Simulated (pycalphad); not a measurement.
An equivalent pycalphad script:

```python
from pycalphad import Database, equilibrium, calculate, variables as v
import numpy as np
db = Database('COST507.tdb')
comps = ['CR', 'ZN', 'VA']
phases = ['BCC_A2', 'CRZN13', 'CRZN17', 'HCP_ZN', 'LIQUID']
eq = equilibrium(db, comps, phases, {v.X('ZN'): 0.0809, v.T: np.arange(1450, 349, -50), v.P: 101325, v.N: 1}, output=['HM', 'SM'])
```

Source of the numbers: pycalphad with the COST 507 light-alloy database (1999); pressure 1 atm. No gas phase is included, though pure Zn would boil below 1450 K. The data set is of 1999 and partly superseded. Phase fractions are per mole of atoms. Kinetics are ignored, which matters at the lower temperatures.

Results at three of the temperatures:

```
T = 1250.00 K, P = 101325 Pa, N = 1 mol of atoms
G = -54123 J/mol, H = 28721 J/mol, S = 66.28 J/(mol K)  (SER reference)
chemical potentials (J/mol): Cr -51669, Zn -82006
phase             fraction      x(Cr)      x(Zn)
BCC_A2              0.9126     1.0000   3.58e-05
LIQUID              0.0874     0.0749     0.9251
```

```
T = 1100.00 K, P = 101325 Pa, N = 1 mol of atoms
G = -44517 J/mol, H = 23438 J/mol, S = 61.78 J/(mol K)  (SER reference)
chemical potentials (J/mol): Cr -42459, Zn -67896
phase             fraction      x(Cr)      x(Zn)
BCC_A2              0.9160     1.0000   3.92e-05
LIQUID              0.0840     0.0368     0.9632
```

```
T = 850.00 K, P = 101325 Pa, N = 1 mol of atoms
G = -30071 J/mol, H = 15485 J/mol, S = 53.60 J/(mol K)  (SER reference)
chemical potentials (J/mol): Cr -28650, Zn -46223
phase             fraction      x(Cr)      x(Zn)
BCC_A2              0.9185     1.0000   4.67e-05
LIQUID              0.0815     0.0078     0.9922
```

Changes of the phase set, refined by bisection:

```json
[
 {"T (K)": "763 ± 1", "phases above": "BCC_A2 + LIQUID", "phases below": "BCC_A2 + CRZN13"}
]
```

Database names, with the compositions (at.%) that they take in these runs: CRZN13: Zn 93 Cr 7. BCC_A2 is bcc.
